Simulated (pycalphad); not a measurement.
An equivalent pycalphad script:

```python
from pycalphad import Database, equilibrium, calculate, variables as v
import numpy as np
db = Database('COST507.tdb')
comps = ['AL', 'MN', 'FE', 'VA']
phases = ['AL11MN4', 'AL12MN', 'AL13FE4', 'AL2FE', 'AL4MN', 'AL5FE2', 'AL5FE4', 'AL6MN', 'AL8MN5_D810', 'BCC_B2', 'CBCC_A12', 'CUB_A13', 'FCC_A1', 'HCP_A3', 'LIQUID']
eq = equilibrium(db, comps, phases, {v.X('MN'): 0.0021, v.X('FE'): 0.0057, v.T: np.arange(1850, 499, -25), v.P: 101325, v.N: 1}, output=['HM', 'SM'])
```

Source of the numbers: pycalphad with the COST 507 light-alloy database (1999); pressure 1 atm. These are 1990s assessments: newer ones move some temperatures and phases. Amounts are mole fractions of atoms. Kinetics are ignored, which matters at the lower temperatures.

Results at three of the temperatures:

```
T = 1450.00 K, P = 101325 Pa, N = 1 mol of atoms
G = -79603 J/mol, H = 44628 J/mol, S = 85.68 J/(mol K)  (SER reference)
chemical potentials (J/mol): Al -78722, Mn -185787, Fe -193724
phase             fraction      x(Al)      x(Mn)      x(Fe)
LIQUID              1.0000     0.9922     0.0021     0.0057
```

```
T = 1125.00 K, P = 101325 Pa, N = 1 mol of atoms
G = -53014 J/mol, H = 34294 J/mol, S = 77.61 J/(mol K)  (SER reference)
chemical potentials (J/mol): Al -52193, Mn -149289, Fe -160392
phase             fraction      x(Al)      x(Mn)      x(Fe)
LIQUID              1.0000     0.9922     0.0021     0.0057
```

```
T = 575.00 K, P = 101325 Pa, N = 1 mol of atoms
G = -19693 J/mol, H = 6251 J/mol, S = 45.12 J/(mol K)  (SER reference)
chemical potentials (J/mol): Al -18841, Mn -130035, Fe -127467
phase             fraction      x(Al)      x(Mn)      x(Fe)
FCC_A1              0.9494     1.0000   1.28e-06   5.69e-07
AL6MN               0.0444     0.8571     0.0458     0.0970
AL13FE4             0.0062     0.7646     0.0105     0.2249
```

Changes of the phase set, refined by bisection:

| T (K) | phases above | phases below |
|---|---|---|
| 929.0 | liquid | fcc + liquid |
| 927.6 | fcc + liquid | AL13FE4 + fcc |
| 905.2 | AL13FE4 + fcc | AL13FE4 + AL6MN + fcc |

Database names, with the compositions (at.%) that they take in these runs: AL13FE4: Al 76 Fe 21-23 Mn 1; AL6MN: Al 86 Fe 8-10 Mn 4-6. FCC_A1 is fcc.
